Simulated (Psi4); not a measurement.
Br$_{4}$Ge, singlet, at a GFN2-xTB geometry; Psi4 with BLYP/3-21G.

The Psi4 input:
```
memory 2 GB

molecule {
0 1
Br    2.02535694   -0.86834349    0.82053862
Ge    0.00000000    0.00000000   -0.00000000
Br   -1.12672042   -1.66192741   -1.22387628
Br   -1.34295025    0.69271028    1.80166919
Br    0.44431373    1.83756062   -1.39833153
}

set {
  basis 3-21g
}

energy('blyp')
print_variables()
```

Problem. What does Psi4 print? Leave out banner, timings and long lists.

Solution. 
```
   => Loading Basis Set <=

    Name: 3-21G
    Role: ORBITAL
    Keyword: BASIS

         ---------------------------------------------------------
                                   SCF
               by Justin Turney, Rob Parrish, Andy Simmonett
                          and Daniel G. A. Smith
                              RKS Reference
         ---------------------------------------------------------

  ==> Geometry <==

    Molecular point group: c1
    Full point group: Td

    Geometry (in Angstrom), charge = 0, multiplicity = 1:

       Center              X                  Y                   Z               Mass
    ------------   -----------------  -----------------  -----------------  -----------------
         BR           2.025356940000    -0.868343490000     0.820538620000    78.918337600000
         GE          -0.000000000000     0.000000000000     0.000000000000    73.921177761000
         BR          -1.126720420000    -1.661927410000    -1.223876280000    78.918337600000
         BR          -1.342950250000     0.692710280000     1.801669190000    78.918337600000
         BR           0.444313730000     1.837560620000    -1.398331530000    78.918337600000

  Running in c1 symmetry.

  Rotational constants: A =      0.01449  B =      0.01449  C =      0.01449 [cm^-1]
  Rotational constants: A =    434.30468  B =    434.30468  C =    434.30468 [MHz]
  Nuclear repulsion = 2021.085975614302470

  Charge       = 0
  Multiplicity = 1
  Electrons    = 172
  Nalpha       = 86
  Nbeta        = 86

  ==> Algorithm <==

  SCF Algorithm Type is DF.
  DIIS enabled.
  MOM disabled.
  Fractional occupation disabled.
  Guess Type is SAD.
  Energy threshold   = 1.00e-06
  Density threshold  = 1.00e-06
  Integral threshold = 1.00e-12

  ==> Primary Basis <==

  Basis Set: 3-21G
    Blend: 3-21G
    Number of shells: 50
    Number of basis functions: 115
    Number of Cartesian functions: 115
    Spherical Harmonics?: false
    Max angular momentum: 2

  ==> DFT Potential <==

   => LibXC <=

    Version 7.1.2
    S. Lehtola, C. Steigemann, M. J. T. Oliveira, and M. A. L. Marques,  SoftwareX 7, 1–5 (2018) (10.1016/j.softx.2017.11.002)

   => Composite Functional: BLYP <=

    BLYP GGA Exchange-Correlation Functional

    P.J. Stephens et. al., J. Phys. Chem., 98, 11623-11627, 1994
    B. Miehlich et. al., Chem. Phys. Lett., 157(3), 200-206 1989

    Deriv               =              1
    GGA                 =           TRUE
    Meta                =          FALSE

    Exchange Hybrid     =          FALSE
    MP2 Hybrid          =          FALSE

   => Exchange Functionals <=

    1.0000     XC_GGA_X_B88

   => Correlation Functionals <=

    1.0000     XC_GGA_C_LYP

   => LibXC Density Thresholds  <==

    XC_GGA_C_LYP:  1.00E-14
    XC_GGA_X_B88:  1.00E-15

   => Molecular Quadrature <=

    Radial Scheme          =       TREUTLER
    Pruning Scheme         =           NONE
    Nuclear Scheme         =       TREUTLER

    Blocking Scheme        =         OCTREE
    BS radius alpha        =              1
    Pruning alpha          =              1
    Radial Points          =             75
    Spherical Points       =            302
    Total Points           =         103318
    Total Blocks           =            865
    Max Points             =            256
    Max Functions          =             75
    Weights Tolerance      =       1.00E-15

   => Loading Basis Set <=

    Name: (3-21G AUX)
    Role: JKFIT
    Keyword: DF_BASIS_SCF

  ==> Integral Setup <==

  SCF_SUBTYPE=INCORE selected. In-core MEM_DF algorithm will be used.
  Using in-core AOs.

  ==> MemDFJK: Density-Fitted J/K Matrices <==

    J tasked:                   Yes
    K tasked:                    No
    wK tasked:                   No
    Algorithm:                 Core
    Schwarz Cutoff:           1E-12
    Mask sparsity (%):      26.6011
    Fitting Condition:        1E-10

   => Auxiliary Basis Set <=

  Basis Set: (3-21G AUX)
    Blend: DEF2-UNIVERSAL-JKFIT
    Number of shells: 300
    Number of basis functions: 1855
    Number of Cartesian functions: 1855
    Spherical Harmonics?: false
    Max angular momentum: 5

  Minimum eigenvalue in the overlap matrix is 4.2670617702E-03.
  Reciprocal condition number of the overlap matrix is 1.1237572100E-03.
    Using symmetric orthogonalization.

  ==> Pre-Iterations <==

  SCF Guess: Superposition of Atomic Densities via on-the-fly atomic UHF (no occupation information).

   -------------------------
    Irrep   Nso     Nmo
   -------------------------
     A        115     115
   -------------------------
    Total     115     115
   -------------------------

  ==> Iterations <==

                           Total Energy        Delta E     RMS |[F,P]|

   @DF-RKS iter SAD: -12306.21807368506052   -1.23062e+04   0.00000e+00
   @DF-RKS iter   1: -12313.74627544997202   -7.52820e+00   1.06305e-02 DIIS/ADIIS
   @DF-RKS iter   2: -12314.02609635288900   -2.79821e-01   5.42306e-03 DIIS/ADIIS
   @DF-RKS iter   3: -12314.21806015073525   -1.91964e-01   3.05792e-03 DIIS/ADIIS
   @DF-RKS iter   4: -12314.31799435398170   -9.99342e-02   5.71147e-04 DIIS/ADIIS
   @DF-RKS iter   5: -12314.32064563094900   -2.65128e-03   5.77863e-05 DIIS
   @DF-RKS iter   6: -12314.32066906954424   -2.34386e-05   5.07516e-06 DIIS
   @DF-RKS iter   7: -12314.32066935967850   -2.90134e-07   1.73317e-07 DIIS
  Energy and wave function converged.

  ==> Post-Iterations <==

   Electrons on quadrature grid:
      Ntotal   =  171.9999644761 ; deviation = -3.552e-05

    Orbital Energies [Eh]
    ---------------------

    Doubly Occupied:

       1A   -477.827053     2A   -477.827034     3A   -477.827032
       4A   -477.827031     5A   -394.674981     6A    -61.434497
       7A    -61.434446     8A    -61.434444     9A    -61.434443
      10A    -55.138044    11A    -55.138042    12A    -55.138041
      13A    -55.138019    14A    -55.134189    15A    -55.134189
      16A    -55.134188    17A    -55.134109    18A    -55.134108
      19A    -55.134108    20A    -55.133863    21A    -55.133863
      22A    -49.029999    23A    -43.542234    24A    -43.542234
      25A    -43.542234    26A     -8.328453    27A     -8.328427
      28A     -8.328425    29A     -8.328424    30A     -6.172850
      31A     -6.172845    32A     -6.172844    33A     -6.172837
      34A     -6.158759    35A     -6.158756    36A     -6.158751
      37A     -6.158748    38A     -6.158732    39A     -6.158729
      40A     -6.158726    41A     -6.158718    42A     -5.988311
      43A     -4.182646    44A     -4.182637    45A     -4.182635
      46A     -2.353790    47A     -2.353389    48A     -2.353380
      49A     -2.353375    50A     -2.350031    51A     -2.349977
      52A     -2.349940    53A     -2.349392    54A     -2.349371
      55A     -2.349340    56A     -2.349288    57A     -2.349281
      58A     -2.339231    59A     -2.339228    60A     -2.339227
      61A     -2.339226    62A     -2.339188    63A     -2.339186
      64A     -2.339183    65A     -2.339181    66A     -1.059156
      67A     -1.059134    68A     -1.059132    69A     -1.053447
      70A     -1.053421    71A     -0.750561    72A     -0.712804
      73A     -0.712803    74A     -0.712802    75A     -0.497796
      76A     -0.359619    77A     -0.359618    78A     -0.359617
      79A     -0.277000    80A     -0.276999    81A     -0.275403
      82A     -0.275401    83A     -0.275400    84A     -0.257026
      85A     -0.257025    86A     -0.257024

    Virtual:

      87A     -0.144119    88A     -0.030903    89A     -0.030899
      90A     -0.030897    91A      0.224073    92A      0.228454
      93A      0.228462    94A      0.228464    95A      0.525666
      96A      0.525671    97A      0.540896    98A      0.540897
      99A      0.540898   100A      0.551950   101A      0.633606
     102A      0.633611   103A      0.633616   104A      0.671420
     105A      0.671423   106A      0.671425   107A      0.759738
     108A      0.759742   109A      0.759749   110A      1.001967
     111A      7.831248   112A     23.851975   113A     23.852002
     114A     23.852027   115A     24.787835

    Final Occupation by Irrep:
              A
    DOCC [    86 ]
    NA   [    86 ]
    NB   [    86 ]

  @DF-RKS Final Energy: -12314.32066935967850

   => Energetics <=

    Nuclear Repulsion Energy =           2021.0859756143024697
    One-Electron Energy =              -21203.1863551847709459
    Two-Electron Energy =                7312.6116758235220914
    DFT Exchange-Correlation Energy =    -444.8319656127331996
    Empirical Dispersion Energy =           0.0000000000000000
    VV10 Nonlocal Energy =                  0.0000000000000000
    Total Energy =                     -12314.3206693596785044

Computation Completed

Properties will be evaluated at   0.000000,   0.000000,   0.000000 [a0]

Properties computed using the SCF density matrix

 Multipole Moments:

 ------------------------------------------------------------------------------------
     Multipole            Electronic (a.u.)      Nuclear  (a.u.)        Total (a.u.)
 ------------------------------------------------------------------------------------

 L = 1.  Multiply by 2.5417464519 to convert [e a0] to [Debye]
 Dipole X            :         -0.0000337            0.0000000           -0.0000337
 Dipole Y            :          0.0000356            0.0000000            0.0000356
 Dipole Z            :         -0.0000337           -0.0000000           -0.0000337
 Magnitude           :                                                    0.0000595

 ------------------------------------------------------------------------------------

  Variable Map:
  ----------------------------------------------------------------------------
  "CURRENT ENERGY"              =>  -12314.320669359679
  "CURRENT REFERENCE ENERGY"    =>  -12314.320669359679
  "DD SOLVATION ENERGY"         =>       0.000000000000
  "DFT FUNCTIONAL TOTAL ENERGY" =>  -12314.320669359679
  "DFT TOTAL ENERGY"            =>  -12314.320669359679
  "DFT VV10 ENERGY"             =>       0.000000000000
  "DFT XC ENERGY"               =>    -444.831965612733
  "GRID ELECTRONS ALPHA"        =>      85.999982238030
  "GRID ELECTRONS BETA"         =>      85.999982238030
  "GRID ELECTRONS TOTAL"        =>     171.999964476061
  "NUCLEAR REPULSION ENERGY"    =>    2021.085975614302
  "ONE-ELECTRON ENERGY"         =>  -21203.186355184771
  "PCM POLARIZATION ENERGY"     =>       0.000000000000
  "PE ENERGY"                   =>       0.000000000000
  "SCF ITERATION ENERGY"        =>  -12314.320669359679
  "SCF ITERATIONS"              =>       7.000000000000
  "SCF TOTAL ENERGY"            =>  -12314.320669359679
  "TWO-ELECTRON ENERGY"         =>    7312.611675823522
  "XC GRID RADIAL POINTS"       =>      75.000000000000
  "XC GRID SPHERICAL POINTS"    =>     302.000000000000
  "XC GRID TOTAL POINTS"        =>  103318.000000000000

  Array Variable Map:
  ----------------------------------------------------------------------------
  "CURRENT DIPOLE"              =>      -0.000033747831 ... -0.000033696836 1 by 3
  "SCF DIPOLE"                  =>      -0.000033747831 ... -0.000033696836 1 by 3
  "SCF TOTAL ENERGIES"          =>  -12306.218073685061 ... -12314.320669359679 1 by 8
```
